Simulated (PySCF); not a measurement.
Gas-phase reaction: 2 GeI₄ + Ge₂H₆ → 4 GeI₂ + 3 H₂

Computed with PySCF and rigid-rotor harmonic-oscillator thermochemistry at 1 bar. † marks an energy on the PBE0/def2-TZVP geometry and frequencies; other levels use their own. All species are closed-shell singlets. I: scalar-relativistic def2 core potential, no spin-orbit coupling. Ge: all electrons, no relativistic terms.

PBE0/def2-TZVP gives ΔH°(298 K) = 219 kJ.

Question: What do r2SCAN/def2-TZVP†, M06-2X/def2-TZVP†, PBE0/def2-QZVP† give?

Answer: r2SCAN/def2-TZVP†: 222 kJ; M06-2X/def2-TZVP†: 204 kJ; PBE0/def2-QZVP†: 217 kJ. For scale, ΔH°(298 K) is 219 kJ at this level, 228 kJ at ωB97M-V/def2-TZVP†, and runs from -2 to 331 kJ over the 16 levels computed († marks an energy on the PBE0/def2-TZVP geometry).
